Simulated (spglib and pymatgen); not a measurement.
```cif
data_BrCl3La4O4
_chemical_formula_sum 'La4 Br1 Cl3 O4'
_space_group_name_H-M_alt 'P4mm'
_space_group_IT_number 99
_space_group_name_Hall 'P 4 -2'
_cell_length_a 4.13310
_cell_length_b 4.13310
_cell_length_c 14.33616
_cell_angle_alpha 90.000
_cell_angle_beta 90.000
_cell_angle_gamma 90.000
loop_
_atom_site_label
_atom_site_type_symbol
_atom_site_symmetry_multiplicity
_atom_site_Wyckoff_symbol
_atom_site_fract_x
_atom_site_fract_y
_atom_site_fract_z
_atom_site_occupancy
La1 La 1 a 0.00000 0.00000 0.08290 1
La2 La 1 a 0.00000 0.00000 0.58720 1
La3 La 1 b 0.50000 0.50000 0.41860 1
La4 La 1 b 0.50000 0.50000 0.91430 1
Br1 Br 1 a 0.00000 0.00000 0.31420 1
Cl1 Cl 1 a 0.00000 0.00000 0.81660 1
Cl2 Cl 1 b 0.50000 0.50000 0.18050 1
Cl3 Cl 1 b 0.50000 0.50000 0.68370 1
O1 O 2 c 0.00000 0.50000 0.99850 1
O2 O 2 c 0.00000 0.50000 0.50250 1
```

Question: List the strongest reflections for Cu Kα radiation (λ = 1.54184 Å).

Answer: Simulated powder pattern, Cu Kα, λ = 1.54184 Å (kinematic, ideal powder, no thermal factors, no anomalous dispersion; the 30 strongest lines at most, above 1 %, up to 2θ = 90°):

| 2θ (°) | d (Å) | I/Imax (%) | hkl |
|---|---|---|---|
| 6.17 | 14.336 | 3.5 | (001) |
| 12.35 | 7.168 | 26 | (002) |
| 24.84 | 3.584 | 6.5 | (004) |
| 24.87 | 3.581 | 52 | (102) |
| 30.59 | 2.923 | 64 | (110) |
| 33.08 | 2.708 | 100 | (104) |
| 37.65 | 2.389 | 4.4 | (006) |
| 39.80 | 2.265 | 19 | (114) |
| 43.81 | 2.067 | 33 | (200) |
| 45.69 | 1.986 | 3.9 | (202) |
| 49.26 | 1.850 | 16 | (116) |
| 51.01 | 1.790 | 4.0 | (204) |
| 51.03 | 1.790 | 16 | (212) |
| 55.92 | 1.644 | 13 | (108) |
| 55.97 | 1.643 | 42 | (214) |
| 59.10 | 1.563 | 5.2 | (206) |
| 60.61 | 1.528 | 9.1 | (118) |
| 63.68 | 1.461 | 10 | (220) |
| 69.42 | 1.354 | 3.7 | (208) |
| 69.47 | 1.353 | 3.2 | (302) |
| 72.29 | 1.307 | 11 | (310) |
| 73.62 | 1.287 | 12 | (218) |
| 73.67 | 1.286 | 9.3 | (304) |
| 77.78 | 1.228 | 4.8 | (314) |
| 81.76 | 1.178 | 3.4 | (2 0 10) |
| 84.49 | 1.147 | 6.5 | (316) |
| 85.85 | 1.132 | 3.7 | (322) |
| 88.39 | 1.106 | 4.3 | (1 1 12) |
| 89.79 | 1.092 | 3.8 | (308) |
| 89.83 | 1.092 | 12 | (324) |

Coordinates from mp-1223072 of the Materials Project (computed, not measured). By spglib and pymatgen, symprec 0.01 Å.
